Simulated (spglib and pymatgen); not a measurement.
**Pr3(GaNi3)2 structure problem**

```yaml
crystal:
  lattice:
    - [-4.51928, 4.51928, 4.51928]
    - [4.51928, -4.51928, 4.51928]
    - [4.51928, 4.51928, -4.51928]
  atoms:
    - { symbol: Pr, position: [0.70854, 0.70854, 0.00000] }
    - { symbol: Pr, position: [0.29146, 0.29146, 0.00000] }
    - { symbol: Pr, position: [0.00000, 0.70854, 0.70854] }
    - { symbol: Pr, position: [0.00000, 0.29146, 0.29146] }
    - { symbol: Pr, position: [0.70854, 0.00000, 0.70854] }
    - { symbol: Pr, position: [0.29146, 0.00000, 0.29146] }
    - { symbol: Ga, position: [0.00000, 0.00000, 0.50000] }
    - { symbol: Ga, position: [0.00000, 0.50000, 0.00000] }
    - { symbol: Ga, position: [0.50000, 0.50000, 0.50000] }
    - { symbol: Ga, position: [0.50000, 0.00000, 0.00000] }
    - { symbol: Ni, position: [0.33412, 0.33412, 0.66824] }
    - { symbol: Ni, position: [0.66588, 0.66588, 0.33176] }
    - { symbol: Ni, position: [0.33412, 0.66588, 0.00000] }
    - { symbol: Ni, position: [0.66588, 0.33412, 0.00000] }
    - { symbol: Ni, position: [0.66824, 0.33412, 0.33412] }
    - { symbol: Ni, position: [0.33176, 0.66588, 0.66588] }
    - { symbol: Ni, position: [0.00000, 0.33412, 0.66588] }
    - { symbol: Ni, position: [0.00000, 0.66588, 0.33412] }
    - { symbol: Ni, position: [0.33412, 0.66824, 0.33412] }
    - { symbol: Ni, position: [0.66588, 0.33176, 0.66588] }
    - { symbol: Ni, position: [0.66588, 0.00000, 0.33412] }
    - { symbol: Ni, position: [0.33412, 0.00000, 0.66588] }
```

Task: Determine the space group and list the independent atoms.

Result: Cubic, point group m-3m, Pearson symbol cI44; the primitive cell holds 22 atoms. Sites, in one of the equivalent choices of origin:

Space group Im-3m (No. 229); a = b = c = 9.0386 Å, α = β = γ = 90.00°

| atom | site | symmetry | x | y | z |
|---|---|---|---|---|---|
| Pr | 12e | 4m.m | 0.0000 | 0.0000 | 0.2915 |
| Ga | 8c | .-3m | 0.2500 | 0.2500 | 0.2500 |
| Ni | 24h | m.m2 | 0.0000 | 0.3341 | 0.3341 |

Coordinates from mp-1191719 of the Materials Project (computed, not measured). Analysis: spglib and pymatgen, 0.01 Å.
